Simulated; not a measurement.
# Direct or indirect: NaScTe2 (R-3m)

```xyz
4
Lattice="2.1109 1.2187 7.5115 -2.1109 1.2187 7.5115 0.0000 -2.4374 7.5115" Properties=species:S:1:pos:R:3 pbc="T T T"
Te    0.0000    0.0000   17.1239
Te    0.0000    0.0000    5.4105
Sc    0.0000    0.0000   11.2672
Na    0.0000    0.0000    0.0000
```

Method: PBE, independent particles, without spin-orbit coupling, line width 0.1 eV (Gaussian). The band structure gives a fundamental gap of 0.66 eV. The spectrum of vertical transitions near the edge:

| E (eV) | Im ε, E ∥ xy | Im ε, E ∥ z |
| --- | --- | --- |
| 0.18 | 0.00 | 0.00 |
| 0.30 | 0.00 | 0.00 |
| 0.42 | 0.00 | 0.00 |
| 0.54 | 0.00 | 0.00 |
| 0.66 | 0.00 | 0.00 |
| 0.78 | 0.00 | 0.00 |
| 0.90 | 0.00 | 0.00 |
| 1.02 | 0.01 | 0.00 |
| 1.14 | 0.41 | 0.00 |
| 1.26 | 3.22 | 0.03 |
| 1.38 | 6.85 | 0.05 |
| 1.50 | 8.39 | 0.09 |
| 1.62 | 9.33 | 0.48 |
| 1.74 | 10.10 | 1.87 |
| 1.86 | 11.15 | 3.76 |
| 1.98 | 13.46 | 5.07 |
| 2.10 | 16.34 | 5.67 |
| 2.22 | 12.96 | 5.76 |
| 2.34 | 8.17 | 5.52 |
| 2.46 | 6.19 | 5.38 |

Problem. Is the gap direct or indirect, and about where do vertical transitions set in?

Solution. Indirect, by the band path, whose least direct gap is 1.21 eV. The curves fit this: they stay near zero above 0.66 eV and rise only from about 1.2 eV, though a forbidden direct transition would look alike. Lines are broadened by 0.1 eV, which spreads the edge, and phonons, which would give weak absorption from the fundamental gap up, are left out.

Run times and hardware (PBE, NaScTe2, 4 atoms, k-mesh 6×6×6, cutoff 420 eV), all on 4 threads of AMD EPYC 7R43 (Zen 3), shared host:

| run | dense mesh | wall time |
| --- | --- | --- |
| SCF and bands | – | 3.8 s |
| SCF and optical response | 10×10×10 | 1.8 min |

[Logs are printed without paths, hosts, clocks, repeated set-up lines and the standing remarks that a program may print on its own settings, such as how far it seeks lower states.]
